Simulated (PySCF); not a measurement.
Gas-phase reaction: 2 C6H6 + 3 CH3OH = 3 CH3CHO (ethanal) + 3 C3H4 (propyne)

Method: PySCF energies plus ideal-gas RRHO corrections (1 bar). Table values come from the NASA 1993 polynomials. † marks an energy on the PBE0/def2-TZVP geometry and frequencies; other levels use their own. 6-31G* has spherical d functions here. All species are closed-shell singlets.

Levels: a) r2SCAN/def2-TZVP†; b) HF/6-31G*; c) LDA/def2-TZVP†; d) PBE/def2-TZVP†.

Task: Order the levels by the distance of their ΔH°(298 K) from the table for this reaction, closest first.

Result: d (+7 kJ), a (+34 kJ), b (-84 kJ), c (+141 kJ)

The table gives 492 kJ. The order holds for this reaction alone, and for the 1993 entries, some of which have been revised since.
